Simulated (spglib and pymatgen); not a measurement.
# Na$_{3}$CrCl$_{6}$: a form to analyse

The cell below is in an arbitrary setting: basis, origin, orientation and order of atoms are not standard.

```xyz
20
Lattice="7.0130 -1.7839 -9.2563 -0.6810 -6.1669 15.5860 -11.8850 6.3595 -2.7735" Properties=species:S:1:pos:R:3 pbc="T T T"
Cl    -5.8353     2.2077    -1.0125
Cl     3.8102    -6.4907     7.1253
Cl    -8.7824     3.6325    -1.5384
Cl    -0.7334     1.0077    -7.6236
Cl    -5.1278    -1.5560     4.8777
Cl    -7.2400    -0.5073     8.3079
Cl   -10.3677     0.8657     7.8977
Cl     5.2148    -3.7757    -2.1951
Cl    -3.5425     1.2108    -4.5584
Cl     0.2461    -2.4141     4.4858
Cl    -2.2712    -1.8689     1.6270
Cl    -1.2918    -5.2907    13.7364
Cr    -0.5984    -3.8319     6.1815
Cr    -1.4268    -0.4511    -0.0687
Na    -3.2826     1.8792    -1.9239
Na     1.9384     0.0047    -7.5493
Na     0.9109    -1.0458    -3.1542
Na     0.4291    -2.7814     1.7864
Na    -2.9360    -3.2373     9.2669
Na    -2.4543    -1.5016     4.3263
```

Task: Determine the space group and list the independent atoms.

Result: Trigonal, point group -3m, Pearson symbol hP20; the primitive cell holds 20 atoms. Sites, in one of the equivalent choices of origin:

Space group P-31c (No. 163); a = 6.783 Å, b = 6.783 Å, c = 11.974 Å, α = 90.00°, β = 90.00°, γ = 120.00°

| atom | site | symmetry | x | y | z |
|---|---|---|---|---|---|
| Na | 2a | 3.2 | 0.0000 | 0.0000 | 0.2500 |
| Na | 4f | 3.. | 0.6667 | 0.3333 | 0.0431 |
| Cr | 2c | 3.2 | 0.3333 | 0.6667 | 0.2500 |
| Cl | 12i | 1 | 0.0568 | 0.3792 | 0.1338 |

The structure is the DFT-relaxed one (GGA, GGA+U or r2SCAN) of Materials Project entry mp-28360. (spglib and pymatgen; tolerance 0.01 Å.)
